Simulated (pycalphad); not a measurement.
Computed with pycalphad from the COST 507 light-alloy database (1999), at 1 atm. The database dates from 1999; later assessments differ in places, in temperatures and in the compounds included. Phase fractions are per mole of atoms.

### Question
Give the equilibrium state of Al-11.44Sn-0.9004Zn (wt.%) at 650 K.

### Answer
fcc, fraction 0.968, with 0.17 Sn, 0.93 Zn wt.%; liquid, fraction 0.032, with 97.0 Sn, 0.70 Zn wt.%.

### Question
Give the equilibrium state of Al-11.44Sn-0.9004Zn (wt.%) at 475 K.

### Answer
```
T = 475.00 K, P = 101325 Pa, N = 1 mol of atoms
G = -14953 J/mol, H = 4601 J/mol, S = 41.17 J/(mol K)  (SER reference)
chemical potentials (J/mol): Al -14574, Sn -25580, Zn -29990
phase             fraction      x(Al)      x(Sn)      x(Zn)
FCC_A1              0.9711     0.9958   1.98e-05     0.0042
BCT_A5              0.0289     0.0071     0.9923   0.000608
```

FCC_A1 is fcc; BCT_A5 is bct (Sn).
